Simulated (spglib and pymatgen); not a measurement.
# Ti$_{2}$Pd$_{3}$ structure problem

```yaml
crystal:
  lattice:
    - [7.15186, -2.35003, 0.00000]
    - [7.15186, 2.35003, 0.00000]
    - [0.00000, 0.00000, 4.59807]
  atoms:
    - { symbol: Ti, position: [0.87899, 0.33629, 0.75000] }
    - { symbol: Ti, position: [0.12101, 0.66371, 0.25000] }
    - { symbol: Ti, position: [0.33629, 0.87899, 0.25000] }
    - { symbol: Ti, position: [0.66371, 0.12101, 0.75000] }
    - { symbol: Pd, position: [0.52188, 0.08890, 0.25000] }
    - { symbol: Pd, position: [0.47812, 0.91110, 0.75000] }
    - { symbol: Pd, position: [0.08890, 0.52188, 0.75000] }
    - { symbol: Pd, position: [0.91110, 0.47812, 0.25000] }
    - { symbol: Pd, position: [0.29786, 0.70214, 0.75000] }
    - { symbol: Pd, position: [0.70214, 0.29786, 0.25000] }
```

Compute the reciprocal basis b1, b2, b3 (a_i·b_j = 2π δ_ij).

rows in 1/Å:
```
 0.4393  -1.3368   0.0000
 0.4393   1.3368   0.0000
 0.0000   0.0000   1.3665
```

Zone volume 1.605 Å⁻³.

Reduce the Γ-centred 10×10×10 Monkhorst–Pack mesh by symmetry and time reversal: how many points are left?

186 of 1000.

The structure is the DFT-relaxed one (GGA, GGA+U or r2SCAN) of Materials Project entry mp-30840. Worked out with spglib and pymatgen to 0.01 Å.
